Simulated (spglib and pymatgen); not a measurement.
# HfPd₃: one structure

HfPd$_{3}$: hexagonal, a = 5.6191 Å, b = 5.6191 Å, c = 9.2123 Å, α = 90.00°, β = 90.00°, γ = 120.00°.

**Question.** Compute d for (-1 2 -1) and (1 -1 1) and their interplanar angle.

**Answer.** d(-1 2 -1) = 2.687 Å, d(1 -1 1) = 4.303 Å, angle between normals 150.3°; both lie in the zone [1 0 -1].

**Question.** Compute d for (331) and (-1 0 3) and their interplanar angle.

**Answer.** d(331) = 0.932 Å, d(-1 0 3) = 2.597 Å, angle between normals 112.0°; both lie in the zone [9 -10 3].

**Question.** Compute d for (-2 3 1) and (3 -1 -1) and their interplanar angle.

**Answer.** d(-2 3 1) = 1.804 Å, d(3 -1 -1) = 1.804 Å, angle between normals 121.3°; both lie in the zone [-2 1 -7].

Coordinates from mp-11453 of the Materials Project (computed, not measured). By spglib and pymatgen, symprec 0.01 Å.
